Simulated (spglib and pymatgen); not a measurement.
**CsGa(SO₄)₂ in P321**

Space group P321 (No. 150); a = b = 4.927 Å, c = 8.830 Å, α = β = 90.00°, γ = 120.00°

| atom | site | symmetry | x | y | z |
|---|---|---|---|---|---|
| Cs | 1b | 32. | 0.0000 | 0.0000 | 0.5000 |
| Ga | 1a | 32. | 0.0000 | 0.0000 | 0.0000 |
| S | 2d | 3.. | 0.3333 | 0.6667 | 0.1993 |
| O | 6g | 1 | 0.0886 | 0.3505 | 0.1435 |
| O | 2d | 3.. | 0.3333 | 0.6667 | 0.3646 |

### Question
Decompose the zone-centre vibrations into irreducible representations and say which are IR or Raman active.

### Answer
Point group 32, 12 atoms in the primitive cell, 36 modes. Γ = 5A1 + 7A2 + 12E. Acoustic: A2 + E. IR active: 6A2 + 11E. Raman active: 5A1 + 11E. Silent: none. (Labels as in phonopy's character tables, standard setting.)

The structure is the DFT-relaxed one (GGA, GGA+U or r2SCAN) of Materials Project entry mp-1213179. (spglib and pymatgen; tolerance 0.01 Å.)
